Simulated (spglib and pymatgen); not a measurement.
Space group R3c, hexagonal axes (No. 161); a = 8.726 Å, b = 8.726 Å, c = 22.458 Å, α = 90.00°, β = 90.00°, γ = 120.00°

```tsv
atom	site	symmetry	x	y	z
Na	6a	3.	0.0000	0.0000	0.1216
Nb	6a	3.	0.0000	0.0000	0.4731
Fe	6a	3.	0.0000	0.0000	0.2628
P	18b	1	0.0441	0.3836	0.0321
O	18b	1	0.0250	0.2009	0.3102
O	18b	1	0.1925	0.1686	0.2057
O	18b	1	0.0308	0.1965	0.0278
O	18b	1	0.1980	0.0250	0.4225
```

**Question.** Decompose the zone-centre vibrations into irreducible representations and say which are IR or Raman active.

**Answer.** Point group 3m, 36 atoms in the primitive cell, 108 modes. Γ = 18A1 + 18A2 + 36E. Acoustic: A1 + E. IR active: 17A1 + 35E. Raman active: 17A1 + 35E. Silent: 18A2. (Labels as in phonopy's character tables, standard setting.)

The structure is the DFT-relaxed one (GGA, GGA+U or r2SCAN) of Materials Project entry mp-1221032. (spglib and pymatgen; tolerance 0.01 Å.)
